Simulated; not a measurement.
Habitual settings against a tight run: BiAu₂ (P1, 6 atoms in the cell)

Self-consistent single point.

```
BiAu2
1.0
    0.00000     4.01324     4.01324
    4.01324     0.00000     4.01324
    4.01324     4.01324     0.00000
Bi Au
2 4
Direct
  0.50437   0.48037   0.50324
  0.73746   0.77247   0.74201
  0.10836   0.14011   0.61360
  0.12874   0.61809   0.13036
  0.14643   0.11798   0.12440
  0.62464   0.12097   0.13640
```

Level of theory: PBEsol, default PAW files made with PBE (plane waves).

Base settings: basis.ecutwfc = 420 eV; kpoints.mp_grid.grid = 5 5 5; kpoints.mp_grid.shift = 0.5 0.5 0.5; hamiltonian.xc = pbesol; hamiltonian.pseudopotentials = {kind: paw} (the program's default PAW files); scf.occupations.method = gaussian; scf.occupations.width = 0.136 eV.

Tight run (finer mesh or higher cutoff; not a proven limit): basis.ecutwfc: 420 eV → 590 eV; kpoints.mp_grid.grid: 5 5 5 → 7 7 7; scf.convergence.dr2_threshold: default (1e-07 eV) → 1e-09 eV. It gave Fermi level (on the code's own zero) 16.34 eV; pressure -2.69 GPa; largest force (vector length) 1.062 eV/Å.

Quick runs, as changes from the base:
- A: the base itself
- B: basis.ecutwfc: 420 eV → 250 eV; kpoints.mp_grid.grid: 5 5 5 → 6 6 6; scf.occupations.width: 0.136 eV → 0.5 eV
- C: basis.ecutwfc: 420 eV → 210 eV; kpoints.mp_grid.grid: 5 5 5 → 4 4 4; scf.occupations.method: gaussian → cold; scf.occupations.width: 0.136 eV → 0.2 eV
- D: basis.ecutwfc: 420 eV → 250 eV; kpoints.mp_grid.grid: 5 5 5 → 1 1 1; scf.occupations.method: gaussian → methfessel_paxton; scf.occupations.width: 0.136 eV → 0.5 eV; scf.convergence.dr2_threshold: default (1e-07 eV) → 0.001 eV
- E: basis.ecutwfc: 420 eV → 210 eV; kpoints.mp_grid.grid: 5 5 5 → 2 2 2; scf.occupations.method: gaussian → methfessel_paxton; scf.occupations.width: 0.136 eV → 0.5 eV; scf.convergence.dr2_threshold: default (1e-07 eV) → 0.001 eV
- F: kpoints.mp_grid.grid: 5 5 5 → 4 4 4; hamiltonian.xc: pbesol → lda; scf.occupations.width: 0.136 eV → 0.5 eV [LDA (PW92)]

Energies are extrapolated to zero smearing width, which holds to low order in the width alone.

Dashes: time of C, D, E, F, under 30 s; energy of F, another energy zero.

† marks runs with another functional, U, potentials or spin treatment: their distance from the tight run is not a convergence error alone.

The count of work is k-points × plane waves × bands × iterations; it is no time. Core times come from one kind of shared machine and are given to one figure; runs under 30 s give none.

Pressures in the table are the program's without its Pulay estimate, at a fixed set of plane waves; the tight run's value above holds the estimate.

The starting cell comes from a database of computed structures (which also holds hypothetical and non-ambient phases and stackings), without a prior relaxation at this level. Its atoms were displaced at random from the sites of space group no. 227. In the base run, forces exceed 1 eV/Å.

| run | energy less tight (meV/atom) | pressure less tight (GPa) | largest miss in a force vector (eV/Å) | count of work / tight | core time / tight (rough) |
|---|---|---|---|---|---|
| A | 2.4 | -0.04 | 0.181 | 0.17 | 0.2 |
| B | 1189.7 | -64.20 | 0.205 | 0.14 | 0.2 |
| C | 6287.1 | -254.11 | 0.738 | 0.035 | – |
| D | 1391.4 | -60.35 | 1.791 | 0.0011 | – |
| E | 6349.1 | -254.78 | 1.423 | 0.0028 | – |
| F† | – | -2.91 | 0.124 | 0.088 | – |

Among the runs at the tight run's level, the energy misses run from 2.4 to 6349.1 meV/atom.

Keys are those of the program.
